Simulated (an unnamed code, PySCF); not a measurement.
Process, species as SMILES: C1CC12CC2 → C=C/C=C\C
Geometries: B3LYP-D3(BJ)/def2-TZVP minima from the unnamed code, one conformer each, not searched for the lowest. Unstable Hartree-Fock reference: C=C/C=C\C.

Quantity: isomerisation energy (enthalpy at 298 K, with B3LYP-D3(BJ) rigid-rotor harmonic-oscillator terms from PySCF), in kcal/mol. Valence correlation only, unless marked. Spin-orbit coupling is left out. Non-relativistic. CBS marks a two-point X^-3 extrapolation of the correlation energy; Hartree-Fock from the larger set. The bracket is a focal-point correction in the basis named.

| level | program | isomerisation energy (kcal/mol) |
|---|---|---|
| HF-D4/def2-TZVPD | PySCF + dftd4 | … |
| B3LYP-D4/def2-TZVPD | unnamed code + dftd4 | … |
| PBE0/STO-3G | unnamed code | -2.1 |
| r2SCAN0-D4/def2-TZVPD | unnamed code + dftd4 | -17.9 |
| LC-wPBE/def2-TZVPD | unnamed code | -9.1 |
| RPA@PBE/cc-pVTZ | unnamed code | -23.5 |
| SCS-MP2/cc-pVDZ | unnamed code | -22.0 |
| RI-MP2/CBS(cc-pVTZ,cc-pVQZ)+[CCSD(T)-MP2]/cc-pVTZ | unnamed code | -24.1 |

Question: Fill in the missing entries.

Answer: 
- HF-D4/def2-TZVPD, isomerisation energy (kcal/mol): -27.9
- B3LYP-D4/def2-TZVPD, isomerisation energy (kcal/mol): -26.9
